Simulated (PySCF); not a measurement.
Molecule: Si(H)2(Vi)2, SMILES C=C[SiH2]C=C (C4H8Si). Atoms near the plane z = 1.0 Å, at the B3LYP/def2-SVP optimised geometry (x, y, z in Å): Si1 (-1.6, -0.4, 0.0), C4 (0.3, -0.4, 0.0), C5 (1.0, -0.9, 0.9), H6 (-2.1, 1.0, 0.0), H7 (-2.0, -1.0, 1.2), H12 (2.1, -0.9, 0.9), H13 (0.6, -1.4, 1.8).

Calculation: B3LYP/def2-TZVP (PySCF). Cells within 0.4 Å of a nucleus heavier than hydrogen are left out (blank, or x). The values are rescaled to run from 0 to 1.

```
|0000000000000000000000000000000|
|0000000000000000000000000000000|
|0000000000000000000000000000000|
|0000000000000000000000000000000|
|0000000000000000000000000000000|
|0000000000000000000000000000000|
|0000000000000000000000000000000|
|0000001332100000000000000000000|
|0000036887410000000000000000000|
|0000279999620000000000000000000|
|0000489999720000011000000000000|
|0001479999620001233210000000000|
|0000257887510012455420000000000|
|0000023554311134676521000000000|
|0000011233211345787632232100000|
|0000012454322345788655788620000|
|0000147898732334787678999971000|
|000048999996211366xx89999982000|
|000169999997200252xx79999993000|
|000179999998100255xx79999983000|
|0001699999971002676568999971000|
|0000389999950002576555788730000|
|0000148999720002455322344200000|
|0000013676300001232210000000000|
|0000000111000000011000000000000|
|0000000000000000000000000000000|
|0000000000000000000000000000000|
|0000000000000000000000000000000|
|0000000000000000000000000000000|
|0000000000000000000000000000000|
|0000000000000000000000000000000|
```
Scale: ten equal steps from 0.000 (start of '0') to 1.00 (end of '9'), in the order '0123456789'; x runs from -4.50 to 4.50, y from -4.50 (bottom) to 4.50 (top).

Task: Which quantity is mapped?
A) an orbital amplitude
B) electron localisation function
C) Laplacian of the electron density
D) electrostatic potential

Result: B, electron localisation function
